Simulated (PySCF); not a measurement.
Constitutional and geometric isomers with formula C2H5NO. Gas-phase values, no solvent. One relaxed conformer stands for each flexible species; it need not be the lowest. Strings in code marks are SMILES.

The HOMO from two functionals at the same geometries (B3LYP-D3(BJ)/def2-TZVP), both in PySCF: PBE-D3(BJ)/def2-TZVP and B3LYP-D3(BJ)/def2-TZVP. B3LYP has the VWN-RPA correlation part, as in Gaussian. 

```tsv
species	PBE-D3(BJ)/def2-TZVP (eV)
`C=NCO` (C–N–C–O torsion -130°, N–C–O–H torsion -47°)	-6.25
`O1CNC1`	-5.27
`O=C(C)N`	-5.66
`C/N=C/O` (N–C–O–H torsion 0°)	-6.18
`C/N=C\O` (N–C–O–H torsion 0°)	-6.02
`C(N)(=C)O`	-4.98
`[H]/N=C(/C)O` (N–C–O–H torsion 0°)	-6.34
`O=CNC` (C–N–C–O torsion 0°)	-5.83
`C(/OC)=N/[H]` (C–O–C–N torsion 0°)	-6.45
`N(=C\CO)/[H]` (N–C–C–O torsion 0°, C–C–O–H torsion 0°)	-6.16
```

Problem. What does B3LYP-D3(BJ)/def2-TZVP give for each?

Solution. 
- `C=NCO` (C–N–C–O torsion -130°, N–C–O–H torsion -47°): -7.52
- `O1CNC1`: -6.55
- `O=C(C)N`: -7.07
- `C/N=C/O` (N–C–O–H torsion 0°): -7.43
- `C/N=C\O` (N–C–O–H torsion 0°): -7.32
- `C(N)(=C)O`: -5.97
- `[H]/N=C(/C)O` (N–C–O–H torsion 0°): -7.69
- `O=CNC` (C–N–C–O torsion 0°): -7.23
- `C(/OC)=N/[H]` (C–O–C–N torsion 0°): -7.79
- `N(=C\CO)/[H]` (N–C–C–O torsion 0°, C–C–O–H torsion 0°): -7.58
Over these rows, drawn at random from the members with no instability flagged (it was tested for open shells, ions and some series alone), PBE minus B3LYP-D3(BJ): mean +1.30 eV, from +0.99 eV to +1.42 eV.
